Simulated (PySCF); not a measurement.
Gas-phase reaction: 3 AlOF + Al₂H₆ + 2 OH → 3 HF + 5 AlOH

Method: PySCF energies plus ideal-gas RRHO corrections (1 bar). † marks an energy on the PBE0/def2-TZVP geometry and frequencies; other levels use their own. MP2 and CCSD(T) freeze the core. Open shells (unrestricted): OH (multiplicity 2); the rest are closed-shell singlets. Spin-orbit splitting is ignored; it lowers the true energy and changes the entropy of OH. Al₂H₆: computed as isolated molecules; such fragments, hydroxides, amides, oligomers or adducts are transient or little studied in the gas. MP2 isn't extrapolated to the basis-set limit. CCSD(T) isn't extrapolated to the basis-set limit. Warning, large T1 diagnostic: AlOF (CCSD(T)/def2-TZVPP†).

MP2/def2-SVP† gives ΔH°(298 K) = -537 kJ.

Q: What do CCSD(T)/def2-TZVPP†, PBE/def2-SVP, r2SCAN/def2-TZVP† give?

A: CCSD(T)/def2-TZVPP†: -591 kJ; PBE/def2-SVP: -558 kJ; r2SCAN/def2-TZVP†: -468 kJ. For scale, ΔH°(298 K) is -537 kJ at this level, -636 kJ at ωB97M-V/def2-TZVP†, and runs from -699 to -468 kJ over the 17 levels computed.
